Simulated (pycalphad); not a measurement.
Effect of Zn content in Mg-Cu-Al-Zn

Source of the numbers: pycalphad with the COST 507 light-alloy database (1999); pressure 1 atm. The database dates from 1999; later assessments differ in places, in temperatures and in the compounds included. The system is extrapolated from its subsystems; higher-order compounds may be missing. Phase fractions are per mole of atoms. Diffusion is slow at the low end, where real alloys seldom reach equilibrium.

One of these alloys has its liquidus at 839 K, its solidus at 743 K, and holds fcc 0.73, LAVES_C14 0.20, MG2ZN11 0.04, ALCU_THETA 0.03 at 350 K. Which?
A) Mg-2.185Cu-68.74Al-13.15Zn (wt.%)
B) Mg-1.875Cu-59Al-33.86Zn (wt.%)
C) Mg-2.279Cu-71.7Al-6.87Zn (wt.%)
D) Mg-2.098Cu-66.01Al-18.95Zn (wt.%)

B, Mg-1.875Cu-59Al-33.86Zn (wt.%). The others: Mg-2.279Cu-71.7Al-6.87Zn (wt.%), liquidus 806, solidus 726; Mg-2.185Cu-68.74Al-13.15Zn (wt.%), liquidus 814, solidus 730; Mg-2.098Cu-66.01Al-18.95Zn (wt.%), liquidus 822, solidus 732

Database names, with the compositions (at.%) that they take in these runs: LAVES_C14: Zn 26-66 Mg 33 Al 0-27 Cu 0-13; ALCU_THETA: Al 67 Cu 33; MG2ZN11: Zn 83 Mg 15 Cu 0 Al 0.
